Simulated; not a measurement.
Cell A: a supercell of 96 sites of SiO2 (rutile, P4₂/mnm) with one empty O site amid 3 Si; spin state with PBE: run without spin, k-point mesh 3×3×2.
```xyz
95
Lattice="8.4723 0.0000 0.0000 0.0000 8.4723 0.0000 0.0000 0.0000 10.7618" Properties=species:S:1:pos:R:3 pbc="T T T"
Si     2.1184     2.1177     1.3443
Si     0.0014    -0.0029     0.0005
O      2.9356     2.9334    -0.0052
O      1.3011     1.2990    -0.0020
O      0.8159     3.4168     1.3443
O      3.4156     0.8153     1.3443
Si     2.1161     2.1196     4.0366
Si     0.0014    -0.0029     2.6882
O      2.9356     2.9334     2.6938
O      1.3011     1.2990     2.6907
O      0.8199     3.4211     4.0358
O      3.4141     0.8118     4.0427
Si     2.1083     2.1144     6.7253
Si    -0.0141     0.0126     5.3639
O      2.9197     2.9365     5.3964
O      1.2933     1.2947     5.3792
O      0.8048     3.4063     6.7253
O      3.4168     0.8136     6.7253
Si     2.1161     2.1196     9.4139
Si    -0.0141     0.0126     8.0866
O      2.9197     2.9365     8.0542
O      1.2933     1.2947     8.0713
O      0.8199     3.4211     9.4147
O      3.4141     0.8118     9.4078
Si     2.1238     6.3470     1.3443
Si    -0.0004     4.2368    -0.0017
O      2.9371     7.1703    -0.0031
O      1.3005     5.5337    -0.0031
O      0.8192     7.6517     1.3443
O      3.4195     5.0513     1.3443
Si     2.1350     6.3358     4.0371
Si    -0.0004     4.2368     2.6904
O      2.9371     7.1703     2.6918
O      1.3005     5.5337     2.6918
O      0.8229     7.6479     4.0421
O      3.4119     5.0589     4.0451
Si     2.0354     6.4354     6.7253
Si    -0.0097     4.2209     5.3829
O      2.9489     7.1473     5.4047
O      1.3235     5.5219     5.4047
O      0.8006     7.6702     6.7253
Si     2.1350     6.3358     9.4134
Si    -0.0097     4.2209     8.0676
O      2.9489     7.1473     8.0458
O      1.3235     5.5219     8.0458
O      0.8229     7.6479     9.4085
O      3.4119     5.0589     9.4054
Si     6.3484     2.1224     1.3443
Si     4.2340    -0.0011    -0.0017
O      7.1660     2.9416    -0.0019
O      5.5292     1.3048    -0.0019
O      5.0514     3.4194     1.3443
O      7.6535     0.8174     1.3443
Si     6.3341     2.1367     4.0345
Si     4.2340    -0.0011     2.6904
O      7.1660     2.9416     2.6906
O      5.5292     1.3048     2.6906
O      5.0433     3.4276     4.0595
O      7.6526     0.8182     4.0256
Si     6.3680     2.1028     6.7253
Si     4.2499     0.0082     5.3829
O      7.1840     2.9249     5.3735
O      5.5459     1.2868     5.3735
O      5.1058     3.3651     6.7253
O      7.6522     0.8187     6.7253
Si     6.3341     2.1367     9.4160
Si     4.2499     0.0082     8.0676
O      7.1840     2.9249     8.0771
O      5.5459     1.2868     8.0771
O      5.0433     3.4276     9.3910
O      7.6526     0.8182     9.4249
Si     6.3531     6.3524     1.3443
Si     4.2375     4.2333    -0.0180
O      7.1718     7.1697    -0.0020
O      5.5374     5.5352    -0.0052
O      5.0540     7.6549     1.3443
O      7.6555     5.0552     1.3443
Si     6.3513     6.3547     4.0366
Si     4.2375     4.2333     2.7067
O      7.1718     7.1697     2.6907
O      5.5374     5.5352     2.6938
O      5.0497     7.6510     4.0358
O      7.6590     5.0567     4.0427
Si     6.3564     6.3625     6.7253
Si     4.2111     4.2597     5.4690
O      7.1761     7.1775     5.3792
O      5.5344     5.5511     5.3964
O      5.0645     7.6660     6.7253
O      7.6572     5.0540     6.7253
Si     6.3513     6.3547     9.4139
Si     4.2111     4.2597     7.9816
O      7.1761     7.1775     8.0713
O      5.5344     5.5511     8.0542
O      5.0497     7.6510     9.4147
O      7.6590     5.0567     9.4078
```

Cell B: a supercell of 72 sites of SnO2 (rutile, P4₂/mnm) with one empty O site amid 3 Sn; spin state with PBE: run without spin, k-point mesh 3×3×3.
```xyz
71
Lattice="9.6543 0.0000 0.0000 0.0000 9.6543 0.0000 0.0000 0.0000 9.7148" Properties=species:S:1:pos:R:3 pbc="T T T"
Sn     2.4102     2.4136     1.6159
Sn     0.0053    -0.0065    -0.0015
O      3.8848     0.9268     1.6276
O      0.9321     3.8937     1.6110
O      3.3549     3.3358    -0.0015
O      1.4806     1.4734    -0.0015
Sn     2.3963     2.3889     4.8559
Sn    -0.0141     0.0128     3.2259
O      3.8835     0.9167     4.8559
O      0.9226     3.8769     4.8559
O      3.3152     3.3555     3.2520
O      1.4713     1.4694     3.2318
Sn     2.4102     2.4137     8.0960
Sn    -0.0141     0.0128     6.4860
O      3.8848     0.9268     8.0843
O      0.9321     3.8937     8.1009
O      3.3152     3.3555     6.4598
O      1.4713     1.4694     6.4801
Sn     2.4177     7.2353     1.6120
Sn    -0.0080     4.8322    -0.0015
O      3.8871     5.7660     1.6013
O      0.9389     8.7141     1.6275
O      3.3410     8.1845    -0.0015
O      1.4685     6.3120    -0.0015
Sn     2.3710     7.2820     4.8560
Sn    -0.0018     4.8127     3.2371
O      0.9225     8.7305     4.8559
O      3.3875     8.1295     3.2505
O      1.5236     6.2654     3.2505
Sn     2.4177     7.2353     8.0999
Sn    -0.0018     4.8127     6.4748
O      3.8871     5.7660     8.1106
O      0.9389     8.7141     8.0844
O      3.3875     8.1295     6.4614
O      1.5236     6.2654     6.4614
Sn     7.2294     2.4236     1.6169
Sn     4.8208     0.0067    -0.0015
O      8.7150     0.9381     1.6050
O      5.7468     3.9062     1.6437
O      8.1530     3.3667    -0.0015
O      6.2864     1.4999    -0.0015
Sn     7.2494     2.4036     4.8559
Sn     4.8403     0.0006     3.2371
O      8.7202     0.9328     4.8559
O      5.7768     3.8761     4.8559
O      8.1796     3.3409     3.2311
O      6.3122     1.4733     3.2311
Sn     7.2294     2.4236     8.0950
Sn     4.8403     0.0006     6.4748
O      8.7150     0.9381     8.1069
O      5.7467     3.9062     8.0681
O      8.1796     3.3409     6.4807
O      6.3122     1.4733     6.4807
Sn     7.2393     7.2428     1.6159
Sn     4.8340     4.8190    -0.0015
O      8.7263     5.7682     1.6276
O      5.7593     8.7209     1.6110
O      8.1796     8.1724    -0.0015
O      6.3173     6.2980    -0.0015
Sn     7.2641     7.2567     4.8559
Sn     4.8066     4.8464     3.2604
O      8.7364     5.7696     4.8559
O      5.7761     8.7303     4.8559
O      8.1835     8.1818     3.2318
O      6.2975     6.3377     3.2520
Sn     7.2394     7.2428     8.0960
Sn     4.8065     4.8465     6.4514
O      8.7263     5.7682     8.0843
O      5.7593     8.7209     8.1009
O      8.1835     8.1818     6.4801
O      6.2975     6.3377     6.4598
```

Cell C: a supercell of 72 sites of TiO2 (rutile, P4₂/mnm) with one empty O site amid 3 Ti; spin state with PBE: run without spin, k-point mesh 3×3×3.
```xyz
71
Lattice="9.2866 0.0000 0.0000 0.0000 9.2866 0.0000 0.0000 0.0000 8.8916" Properties=species:S:1:pos:R:3 pbc="T T T"
Ti     2.3271     2.3831     0.0034
Ti     0.0994    -0.1028     1.4805
O      3.2133     3.2591     1.4780
O      1.4173     1.4075     1.4756
O      0.9033     3.7425    -0.0089
O      3.7214     0.9080    -0.0065
Ti     2.2509     2.3109     2.9623
Ti    -0.1216     0.0086     4.4053
O      3.2452     3.2787     4.4671
O      1.4066     1.4335     4.4476
O      0.9001     3.7419     2.9679
O      3.7225     0.9074     2.9666
Ti     2.3513     2.3226     5.9009
Ti    -0.0114     0.1195     7.4472
O      3.2491     3.2830     7.3929
O      1.3999     1.4297     7.4109
O      0.8849     3.7265     5.9279
O      3.7175     0.9083     5.9282
Ti     2.3116     6.9066    -0.0312
Ti    -0.0234     4.7071     1.4823
O      3.2404     7.8458     1.4826
O      1.4395     6.0442     1.4789
O      0.9203     8.3591    -0.0310
O      3.7593     5.5300    -0.0615
Ti     2.3786     6.9732     2.9924
Ti     0.0241     4.6512     4.4514
O      3.2522     7.8177     4.4937
O      1.4657     6.0338     4.4933
O      0.9254     8.3643     2.9920
O      3.7548     5.5255     3.0229
Ti     2.1082     7.1767     5.9265
Ti    -0.0306     4.5913     7.4079
O      3.2511     7.8190     7.3599
O      1.4674     6.0323     7.3594
O      0.8479     8.4358     5.9266
Ti     6.9907     2.2176     0.0274
Ti     4.5775     0.0218     1.4795
O      7.8944     3.2077     1.4765
O      6.0777     1.3906     1.4849
O      5.5914     3.7047     0.0935
O      8.3857     0.8914     0.0212
Ti     7.0675     2.2942     2.9337
Ti     4.6925     0.0308     4.4456
O      7.8453     3.2492     4.4431
O      6.0403     1.4406     4.4442
O      5.5800     3.6932     2.8679
O      8.3933     0.8988     2.9400
Ti     6.9655     2.3198     5.9266
Ti     4.6357    -0.0275     7.4020
O      7.8443     3.2447     7.4089
O      6.0358     1.4394     7.4100
O      5.4740     3.8104     5.9265
O      8.3465     0.9386     5.9264
Ti     6.9739     7.0311     0.0002
Ti     4.5404     4.7405     1.4807
O      7.8770     7.8674     1.4858
O      6.0257     6.0713     1.4833
O      5.5432     8.3848    -0.0062
O      8.3777     5.5626    -0.0050
Ti     6.8987     6.9574     2.9576
Ti     4.8077     4.4587     4.2672
O      7.8550     7.8850     4.4423
O      6.0015     6.0355     4.4599
O      5.5423     8.3817     2.9706
O      8.3769     5.5636     2.9681
Ti     6.9634     6.9348     5.9525
Ti     4.8264     4.4776     7.5857
O      7.8512     7.8782     7.4053
O      6.0059     6.0396     7.3858
O      5.5581     8.3996     5.9252
O      8.3765     5.5673     5.9251
```

All numbers come from an electronic-structure code, plane waves with PAW, the program's default PAW set, cutoff 500 eV. The structures are at rest with PBE, within the held lattices; other levels are single points on them. Neutral cells; Fermi-Dirac smearing of at most 0.05 eV in the solids, energies taken to zero width. The lattices are those relaxed with PBE, so at other levels the solids can be strained. Larger cells are relaxed from a start prepared with the learned potential CHGNet, on a coarser mesh till forces fall under 0.03 eV/Å, which some starts already meet. Cells are local rest points, mostly with their start's symmetry. The runs are scalar-relativistic, without spin-orbit coupling. Values are for these cell sizes. A dispersion term ran beside these levels; it doesn't touch the electrons. Gaps are highest filled to lowest empty Kohn-Sham level on the run's k-point mesh, states of defects and surfaces included; edges off the mesh make the true gap smaller, and under 0.08 eV counts as none; a gap is called direct where the least direct separation is within 0.02 eV of it.

### Question
Order them by band gap (eV) (highest first) at the level r2SCAN.

### Answer
A (4.61), B (1.06), C (none)
